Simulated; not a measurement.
We look at the energy of one form of Si(CN2)2 over another. The value is E(A) − E(B), in meV per atom.

A: Si(CN2)2 (spinel, Fd-3m), 14 atoms in the cell; this is a structure built by hand that this text hasn't matched to a measured one, k-point mesh 8×8×8 on the run's own vectors.
```yaml
crystal:
  lattice:
    - [0.00000, 3.62759, 3.62759]
    - [3.62759, 0.00000, 3.62759]
    - [3.62759, 3.62759, 0.00000]
  atoms:
    - { symbol: C, position: [0.12500, 0.12500, 0.12500] }
    - { symbol: C, position: [0.12500, 0.62500, 0.12500] }
    - { symbol: C, position: [0.12500, 0.12500, 0.62500] }
    - { symbol: C, position: [0.62500, 0.12500, 0.12500] }
    - { symbol: Si, position: [0.75000, 0.75000, 0.75000] }
    - { symbol: Si, position: [0.50000, 0.50000, 0.50000] }
    - { symbol: N, position: [0.36130, 0.36130, 0.36130] }
    - { symbol: N, position: [0.36130, 0.91611, 0.36130] }
    - { symbol: N, position: [0.36130, 0.36130, 0.91611] }
    - { symbol: N, position: [0.91611, 0.36130, 0.36130] }
    - { symbol: N, position: [0.88870, 0.88870, 0.88870] }
    - { symbol: N, position: [0.88870, 0.33389, 0.88870] }
    - { symbol: N, position: [0.88870, 0.88870, 0.33389] }
    - { symbol: N, position: [0.33389, 0.88870, 0.88870] }
```

B: Si(CN2)2 (Pn-3m), 14 atoms in the cell; this is a cell whose start was taken from, or built on, an entry of a structure database, and that this text hasn't matched to a measured one, k-point mesh 6×6×6 on the run's own vectors.
```xyz
14
Lattice="6.6839 0.0000 0.0000 0.0000 6.6839 0.0000 0.0000 0.0000 6.6839" Properties=species:S:1:pos:R:3 pbc="T T T"
Si     3.3419     3.3419     3.3419
Si     0.0000     0.0000     0.0000
C      5.0129     1.6710     1.6710
C      1.6710     1.6710     5.0129
C      1.6710     5.0129     1.6710
C      5.0129     5.0129     5.0129
N      0.9735     5.7104     0.9735
N      4.3154     4.3154     4.3154
N      5.7104     0.9735     0.9735
N      2.3684     2.3684     4.3154
N      0.9735     0.9735     5.7104
N      4.3154     2.3684     2.3684
N      5.7104     5.7104     5.7104
N      2.3684     4.3154     2.3684
```

Plane-wave PAW calculations with the program, its PAW set soft_1, cutoff 420 eV, 500 eV for r2SCAN. The structures are at rest with PBE; other levels are single points on them. HSE06 runs on coarser k-point meshes, mended by the PBE difference between the two meshes. Neutral cells; Fermi-Dirac smearing of at most 0.05 eV in the solids, energies taken to zero width. The lattices are those relaxed with PBE, so at other levels the solids can be strained, which adds to the spread. A dispersion term (D3(BJ), or D4 for r2SCAN) was computed beside these levels and is taken off wherever the name lacks it. No zero-point or thermal terms. Cells are local rest points, mostly with their start's symmetry. No phonons were computed, so the higher form may be unstable once its symmetry is let go.

### Question
What is the computed value (r2SCAN)?

### Answer
1512 meV/atom for A less B, so Si(CN2)2 (Pn-3m) (B) lies lower.

### Question
List the value at the remaining levels and say how far they part.

### Answer
```tsv
Functional	value (meV/atom)	less r2SCAN
HSE06	1579	67
```

The levels shown span 67 meV/atom, from r2SCAN (1512) to HSE06 (1579).
